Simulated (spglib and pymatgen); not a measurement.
Space group I4/mmm (No. 139); a = 4.390 Å, b = 4.390 Å, c = 10.321 Å, α = 90.00°, β = 90.00°, γ = 90.00°

```tsv
atom	site	symmetry	x	y	z
Nd	2a	4/mmm	0.0000	0.0000	0.0000
Ni	4d	-4m2	0.0000	0.5000	0.2500
Sn	4e	4mm	0.0000	0.0000	0.3622
```

Problem. What layers does a cut along (100) meet, and what is the surface unit cell?

Solution. Surface mesh 4.390 Å × 10.321 Å, angle 90.0°, area 45.31 Å². The stacking repeats (up to a lateral shift) every 2.195 Å. Layers (atoms within 0.1 Å grouped), per mesh:

```tsv
layer	height (Å)	atoms	gap to next (Å)
1	0.00	Nd Ni2 Sn2	2.20
```

Coordinates from mp-569860 of the Materials Project (computed, not measured). Analysis: spglib and pymatgen, 0.01 Å.
